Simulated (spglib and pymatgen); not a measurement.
Space group P4/nmm, origin choice 1 (No. 129); a = 4.447 Å, b = 4.447 Å, c = 8.916 Å, α = 90.00°, β = 90.00°, γ = 90.00°

```
atom  site  symmetry       x       y       z
----  ----  --------  ------  ------  ------
Y       2c       4mm  0.5000  0.0000  0.2716
Te      2a      -4m2  0.0000  0.0000  0.0000
Te      2c       4mm  0.0000  0.5000  0.3720
```

Q: How many optical modes are there at Γ, of which symmetry, and which show in IR and Raman spectra?

A: Point group 4/mmm, 6 atoms in the primitive cell, 18 modes. Γ = 2A1g + B1g + 3Eg + 3A2u + 3Eu. Acoustic: A2u + Eu. IR active: 2A2u + 2Eu. Raman active: 2A1g + B1g + 3Eg. Silent: none. (Labels as in phonopy's character tables, standard setting.)

Coordinates from mp-1077365 of the Materials Project (computed, not measured). Analysis: spglib and pymatgen, 0.01 Å.
